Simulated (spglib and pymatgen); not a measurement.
La2Ge4IrPd3 in P4mm

Space group P4mm (No. 99); a = b = 4.4512 Å, c = 9.9711 Å, α = β = γ = 90.00°

```tsv
atom	site	symmetry	x	y	z
La	1b	4mm	0.5000	0.5000	0.2563
La	1a	4mm	0.0000	0.0000	0.7460
Ge	1b	4mm	0.5000	0.5000	0.8670
Ge	1a	4mm	0.0000	0.0000	0.1276
Ge	2c	2mm.	0.0000	0.5000	0.5023
Pd	1a	4mm	0.0000	0.0000	0.3757
Pd	2c	2mm.	0.0000	0.5000	0.0000
Ir	1b	4mm	0.5000	0.5000	0.6228
```

All Ge atoms are moved by 0.15 Å along [111], the rest is kept.

Problem. What space group results, and how do the sites split?

Solution. Monoclinic, point group m (order 2, from 8), Pearson symbol mS20. Geometry alone; nothing is said of energy. Sites in one of the equivalent settings:

Space group Cm (No. 8); a = 6.2950 Å, b = 6.2950 Å, c = 9.9711 Å, α = 90.00°, β = 90.00°, γ = 90.00°

```json
[
 {"atom": "La", "site": "2a", "symmetry": "m", "x": "0.0000", "y": "0.5000", "z": "0.2563"},
 {"atom": "La", "site": "2a", "symmetry": "m", "x": "0.0000", "y": "0.0000", "z": "0.7460"},
 {"atom": "Ge", "site": "2a", "symmetry": "m", "x": "0.0127", "y": "0.5000", "z": "0.8798"},
 {"atom": "Ge", "site": "2a", "symmetry": "m", "x": "0.0127", "y": "0.0000", "z": "0.1403"},
 {"atom": "Ge", "site": "4b", "symmetry": "1", "x": "0.2627", "y": "0.2500", "z": "0.5150"},
 {"atom": "Pd", "site": "2a", "symmetry": "m", "x": "0.0000", "y": "0.0000", "z": "0.3757"},
 {"atom": "Pd", "site": "4b", "symmetry": "1", "x": "0.2500", "y": "0.2500", "z": "0.0000"},
 {"atom": "Ir", "site": "2a", "symmetry": "m", "x": "0.0000", "y": "0.5000", "z": "0.6228"}
]
```

Structure: Materials Project mp-1223521, relaxed with DFT. (spglib and pymatgen; tolerance 0.01 Å.)
